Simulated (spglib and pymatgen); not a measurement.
Rh₂O₃ in R-3c

Space group R-3c, hexagonal axes (No. 167); a = b = 5.1432 Å, c = 13.8875 Å, α = β = 90.00°, γ = 120.00°

| atom | site | symmetry | x | y | z |
|---|---|---|---|---|---|
| Rh | 12c | 3. | 0.0000 | 0.0000 | 0.1508 |
| O | 18e | .2 | 0.2999 | 0.2999 | 0.7500 |

Question: Generate every atomic position in the conventional cell.

Answer: 30 atoms, in fractional coordinates:

| atom | x | y | z |
|---|---|---|---|
| Rh | 0.0000 | 0.0000 | 0.1508 |
| Rh | 0.0000 | 0.0000 | 0.3492 |
| Rh | 0.0000 | 0.0000 | 0.6508 |
| Rh | 0.0000 | 0.0000 | 0.8492 |
| Rh | 0.3333 | 0.6667 | 0.0159 |
| Rh | 0.3333 | 0.6667 | 0.3175 |
| Rh | 0.3333 | 0.6667 | 0.5159 |
| Rh | 0.3333 | 0.6667 | 0.8175 |
| Rh | 0.6667 | 0.3333 | 0.1825 |
| Rh | 0.6667 | 0.3333 | 0.4841 |
| Rh | 0.6667 | 0.3333 | 0.6825 |
| Rh | 0.6667 | 0.3333 | 0.9841 |
| O | 0.0000 | 0.2999 | 0.2500 |
| O | 0.0000 | 0.7001 | 0.7500 |
| O | 0.0334 | 0.3668 | 0.9167 |
| O | 0.0334 | 0.6667 | 0.4167 |
| O | 0.2999 | 0.0000 | 0.2500 |
| O | 0.2999 | 0.2999 | 0.7500 |
| O | 0.3333 | 0.3668 | 0.4167 |
| O | 0.3333 | 0.9666 | 0.9167 |
| O | 0.3668 | 0.0334 | 0.5833 |
| O | 0.3668 | 0.3333 | 0.0833 |
| O | 0.6332 | 0.6667 | 0.9167 |
| O | 0.6332 | 0.9666 | 0.4167 |
| O | 0.6667 | 0.0334 | 0.0833 |
| O | 0.6667 | 0.6332 | 0.5833 |
| O | 0.7001 | 0.0000 | 0.7500 |
| O | 0.7001 | 0.7001 | 0.2500 |
| O | 0.9666 | 0.3333 | 0.5833 |
| O | 0.9666 | 0.6332 | 0.0833 |

Structure: Materials Project mp-542734, relaxed with DFT. Analysis: spglib and pymatgen, 0.01 Å.
